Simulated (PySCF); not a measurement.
Gas-phase reaction: InH + HBr = InBr + H2

Computed with PySCF and rigid-rotor harmonic-oscillator thermochemistry at 1 bar. † marks an energy on the PBE0/def2-TZVP geometry and frequencies; other levels use their own. MP2 and CCSD(T) freeze the core. All species are closed-shell singlets. In: scalar-relativistic def2 core potential, no spin-orbit coupling. Br: all electrons, no relativistic terms. InH: computed as isolated molecules; such fragments, hydroxides, amides, oligomers or adducts are transient or little studied in the gas. MP2 isn't extrapolated to the basis-set limit; its ΔH°(298 K) is -200.7 kJ in def2-SVP and -212.8 kJ in def2-TZVPP. CCSD(T) isn't extrapolated to the basis-set limit; its ΔH°(298 K) is -186.4 kJ in def2-SVP and -195.7 kJ in def2-TZVPP. The harmonic model lacks anharmonicity and excited electronic states, which grow with temperature; levels with a mode under 35 cm⁻¹ are left out.

```json
[
 {"level": "BLYP/def2-TZVP†", "ΔE electronic, kJ": "-209", "ΔH°(298 K), kJ": "-205", "ΔS°(298 K), J/K": "-16", "ΔG°(1800 K), kJ": "-183"},
 {"level": "CCSD(T)/def2-SVP†", "ΔE electronic, kJ": "-191", "ΔH°(298 K), kJ": "-186", "ΔS°(298 K), J/K": "-16", "ΔG°(1800 K), kJ": "-165"},
 {"level": "CCSD(T)/def2-TZVPP†", "ΔE electronic, kJ": "-200", "ΔH°(298 K), kJ": "-196", "ΔS°(298 K), J/K": "-16", "ΔG°(1800 K), kJ": "-174"},
 {"level": "HF/def2-TZVP†", "ΔE electronic, kJ": "-200", "ΔH°(298 K), kJ": "-196", "ΔS°(298 K), J/K": "-16", "ΔG°(1800 K), kJ": "-174"},
 {"level": "M06-2X/def2-TZVP†", "ΔE electronic, kJ": "-225", "ΔH°(298 K), kJ": "-221", "ΔS°(298 K), J/K": "-16", "ΔG°(1800 K), kJ": "-199"},
 {"level": "MP2/def2-TZVPP†", "ΔE electronic, kJ": "-217", "ΔH°(298 K), kJ": "-213", "ΔS°(298 K), J/K": "-16", "ΔG°(1800 K), kJ": "-191"},
 {"level": "PBE/def2-SVP", "ΔE electronic, kJ": "-199", "ΔH°(298 K), kJ": "-195", "ΔS°(298 K), J/K": "-16", "ΔG°(1800 K), kJ": "-173"},
 {"level": "PBE/def2-TZVP†", "ΔE electronic, kJ": "-208", "ΔH°(298 K), kJ": "-203", "ΔS°(298 K), J/K": "-16", "ΔG°(1800 K), kJ": "-182"},
 {"level": "PBE0/def2-QZVP†", "ΔE electronic, kJ": "-204", "ΔH°(298 K), kJ": "-200", "ΔS°(298 K), J/K": "-16", "ΔG°(1800 K), kJ": "-178"},
 {"level": "PBE0/def2-SVP†", "ΔE electronic, kJ": "-197", "ΔH°(298 K), kJ": "-193", "ΔS°(298 K), J/K": "-16", "ΔG°(1800 K), kJ": "-171"},
 {"level": "PBE0/def2-TZVP", "ΔE electronic, kJ": "-206", "ΔH°(298 K), kJ": "-202", "ΔS°(298 K), J/K": "-16", "ΔG°(1800 K), kJ": "-180"}
]
```
ΔH° is lowest at M06-2X/def2-TZVP† and highest at CCSD(T)/def2-SVP†. No reference value is set beside these.
